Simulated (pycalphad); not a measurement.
**Phase fractions of Al-64.8Sn (wt.%)**

Source of the numbers: pycalphad with the COST 507 light-alloy database (1999); pressure 1 atm. These are 1990s assessments: newer ones move some temperatures and phases. Amounts are mole fractions of atoms.

```json
[
 {"T (K)": "875", "liquid": "1.000", "fcc": "-", "bct (Sn)": "-"},
 {"T (K)": "825", "liquid": "0.500", "fcc": "0.500", "bct (Sn)": "-"},
 {"T (K)": "775", "liquid": "0.403", "fcc": "0.597", "bct (Sn)": "-"},
 {"T (K)": "725", "liquid": "0.359", "fcc": "0.641", "bct (Sn)": "-"},
 {"T (K)": "675", "liquid": "0.334", "fcc": "0.666", "bct (Sn)": "-"},
 {"T (K)": "625", "liquid": "0.319", "fcc": "0.681", "bct (Sn)": "-"},
 {"T (K)": "575", "liquid": "0.309", "fcc": "0.691", "bct (Sn)": "-"},
 {"T (K)": "525", "liquid": "0.303", "fcc": "0.697", "bct (Sn)": "-"},
 {"T (K)": "475", "liquid": "-", "fcc": "0.703", "bct (Sn)": "0.297"},
 {"T (K)": "425", "liquid": "-", "fcc": "0.704", "bct (Sn)": "0.296"},
 {"T (K)": "375", "liquid": "-", "fcc": "0.705", "bct (Sn)": "0.295"}
]
```
